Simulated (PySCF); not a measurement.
C2H6AlF2N, SMILES C[N](C)[Al]([F])[F]. Atoms are numbered in the order given.

```xyz
12

Al     0.0000     0.0000    -0.7944
F      0.0000     1.4299    -1.6326
F      0.0000    -1.4299    -1.6326
N      0.0000     0.0000     0.9660
C      0.0000     1.2170     1.7573
C      0.0000    -1.2170     1.7573
H     -0.8912     1.2792     2.4129
H      0.8912     1.2792     2.4129
H      0.0000     2.1048     1.1064
H      0.8912    -1.2792     2.4129
H     -0.8912    -1.2792     2.4129
H      0.0000    -2.1048     1.1064
```
Charge 0, spin multiplicity 1.

Geometry optimised at B3LYP-D3(BJ)/def2-SVP. The structure was generated by enumeration; whether it is a known compound was not checked. One conformer was computed; it need not be the lowest.

Two levels are set side by side: PBE/pcSseg-1 (PySCF) and HF/pcSseg-1 (PySCF). GIAO shifts against CFCl3 (¹⁹F), NH3 (¹⁵N), TMS (¹H), TMS (¹³C) at the same level; non-relativistic, no solvent, atoms listed together averaged. Differences are taken from unrounded values.

```csv
quantity,HF
"δ(¹⁹F) of F2, F3 (ppm)",-170.1
δ(¹⁵N) of N4 (ppm),3.6
"δ(¹³C) of C5, C6 (ppm)",38.5
```

Task: What does PBE give, and how far is it from HF? (The exact figures need the calculation; the answer reports its results.)

Result: 
```
quantity                   PBE  PBE minus HF
----------------------  ------  ------------
δ(¹⁹F) of F2, F3 (ppm)  -232.4         -62.3
δ(¹⁵N) of N4 (ppm)        40.1          36.5
δ(¹³C) of C5, C6 (ppm)    44.5           6.1
```

Rough cost on one machine, each run with all the roots and properties that it gave: HF against PBE within a factor of 2.
